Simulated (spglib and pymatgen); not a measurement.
Space group Cm (No. 8); a = 12.3435 Å, b = 7.1249 Å, c = 8.9723 Å, α = 90.00°, β = 132.89°, γ = 90.00°

```
atom  site  symmetry       x       y       z
----  ----  --------  ------  ------  ------
Ta      2a         m  0.3531  0.0000  0.3864
Ta      4b         1  0.0535  0.3000  0.3871
S       2a         m  0.3560  0.0000  0.1220
Br      2a         m  0.2582  0.0000  0.5984
Br      2a         m  0.3782  0.5000  0.1709
Br      2a         m  0.2833  0.5000  0.6471
Br      4b         1  0.1304  0.2526  0.1703
Br      4b         1  0.0305  0.2478  0.6458
```

Which reflections appear in the electron diffraction pattern down [211]?

one of each Friedel pair, out to 0.75 1/Å (kinematic intensities, thin crystal, no double diffraction; above 0.5 % of the strongest):

```csv
hkl,g (1/Å),d (Å),I (%)
1 -1 -1,0.179,5.575,67
2 -2 -2,0.359,2.788,80
0 2 -2,0.414,2.416,11
1 1 -3,0.414,2.415,37
1 -3 1,0.485,2.060,34
2 0 -4,0.486,2.058,61
3 -3 -3,0.538,1.858,96
3 -1 -5,0.604,1.656,12
4 -4 -4,0.717,1.394,100
3 -5 -1,0.746,1.340,13
4 -2 -6,0.747,1.339,7.1
```

The structure is the DFT-relaxed one (GGA, GGA+U or r2SCAN) of Materials Project entry mp-31015. Analysis: spglib and pymatgen, 0.01 Å.
